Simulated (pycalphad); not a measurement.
An equivalent pycalphad script:

```python
from pycalphad import Database, equilibrium, calculate, variables as v
import numpy as np
db = Database('COST507.tdb')
comps = ['SN', 'ZN', 'VA']
phases = ['BCT_A5', 'HCP_ZN', 'LIQUID']
eq = equilibrium(db, comps, phases, {v.X('ZN'): 0.5625, v.T: np.arange(900, 299, -25), v.P: 101325, v.N: 1}, output=['HM', 'SM'])
```

CALPHAD calculation (pycalphad, COST 507 light-alloy database (1999)), 1 atm. The database dates from 1999; later assessments differ in places, in temperatures and in the compounds included. Phase fractions are per mole of atoms.

Results at three of the temperatures:

```
T = 725.00 K, P = 101325 Pa, N = 1 mol of atoms
G = -43255 J/mol, H = 22593 J/mol, S = 90.82 J/(mol K)  (SER reference)
chemical potentials (J/mol): Sn -50184, Zn -37865
phase             fraction      x(Sn)      x(Zn)
LIQUID              1.0000     0.4375     0.5625
```

```
T = 425.00 K, P = 101325 Pa, N = 1 mol of atoms
G = -20108 J/mol, H = 3433 J/mol, S = 55.39 J/(mol K)  (SER reference)
chemical potentials (J/mol): Sn -22426, Zn -18306
phase             fraction      x(Sn)      x(Zn)
HCP_ZN              0.5606   0.000167     0.9998
BCT_A5              0.4394     0.9955     0.0045
```

```
T = 300.00 K, P = 101325 Pa, N = 1 mol of atoms
G = -13744 J/mol, H = 54 J/mol, S = 45.99 J/(mol K)  (SER reference)
chemical potentials (J/mol): Sn -15358, Zn -12489
phase             fraction      x(Sn)      x(Zn)
HCP_ZN              0.5619   2.04e-06     1.0000
BCT_A5              0.4381     0.9986     0.0014
```

Changes of the phase set, refined by bisection:

```json
[
 {"T (K)": "620.5", "phases above": "liquid", "phases below": "hcp (Zn) + liquid"},
 {"T (K)": "471.7", "phases above": "hcp (Zn) + liquid", "phases below": "bct (Sn) + hcp (Zn)"}
]
```

HCP_ZN is hcp (Zn); BCT_A5 is bct (Sn).
